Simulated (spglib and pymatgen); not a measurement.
Film: ErB2Rh3, P6/mmm (No. 191), a = b = 5.3485 Å, c = 3.1426 Å, α = β = 90.00°, γ = 120.00°.

Substrate: CaF2, Fm-3m (No. 225), a = b = c = 5.5160 Å, α = β = γ = 90.00°; face (111).

### Question
Find a small coincidence cell for low-index faces of ErB2Rh3 on CaF2 (111), and its misfit.

### Answer
This is not unique; one that fits is lattice matching after Zur and McGill, cells up to 250 Å², about 3 % in length and 1 % in angle, strain as put on the film; geometry alone, chemistry at the interface ignored.

```json
[
 {"film face": "(001)", "film meshes": "7", "substrate meshes": "13", "area (Å²)": "171.3", "side 1 (Å)": "14.06", "side 2 (Å)": "14.06", "angle (°)": "60.0", "strain 1 (%)": "-0.6", "strain 2 (%)": "-0.6"},
 {"film face": "(100)", "film meshes": "none", "substrate meshes": "–", "area (Å²)": "–", "side 1 (Å)": "–", "side 2 (Å)": "–", "angle (°)": "–", "strain 1 (%)": "–", "strain 2 (%)": "–"},
 {"film face": "(110)", "film meshes": "none", "substrate meshes": "–", "area (Å²)": "–", "side 1 (Å)": "–", "side 2 (Å)": "–", "angle (°)": "–", "strain 1 (%)": "–", "strain 2 (%)": "–"},
 {"film face": "(101)", "film meshes": "none", "substrate meshes": "–", "area (Å²)": "–", "side 1 (Å)": "–", "side 2 (Å)": "–", "angle (°)": "–", "strain 1 (%)": "–", "strain 2 (%)": "–"}
]
```

CaF2: Coordinates from mp-2741 of the Materials Project (computed, not measured).

Structure: Materials Project mp-5678, relaxed with DFT. (spglib and pymatgen; tolerance 0.01 Å.)
